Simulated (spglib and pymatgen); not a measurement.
**ErGeRu in Pnma**

Space group Pnma (No. 62); a = 6.9688 Å, b = 4.3800 Å, c = 7.1591 Å, α = β = γ = 90.00°

| atom | site | symmetry | x | y | z |
|---|---|---|---|---|---|
| Er | 4c | .m. | 0.4855 | 0.2500 | 0.1923 |
| Ge | 4c | .m. | 0.2033 | 0.7500 | 0.1071 |
| Ru | 4c | .m. | 0.1545 | 0.2500 | 0.9371 |

**Question.** Generate every atomic position in the conventional cell.

**Answer.** 12 atoms, in fractional coordinates:

```tsv
atom	x	y	z
Er	0.0145	0.7500	0.6923
Er	0.4855	0.2500	0.1923
Er	0.5145	0.7500	0.8077
Er	0.9855	0.2500	0.3077
Ge	0.2033	0.7500	0.1071
Ge	0.2967	0.2500	0.6071
Ge	0.7033	0.7500	0.3929
Ge	0.7967	0.2500	0.8929
Ru	0.1545	0.2500	0.9371
Ru	0.3455	0.7500	0.4371
Ru	0.6545	0.2500	0.5629
Ru	0.8455	0.7500	0.0629
```

Coordinates from mp-19841 of the Materials Project (computed, not measured). Worked out with spglib and pymatgen to 0.01 Å.
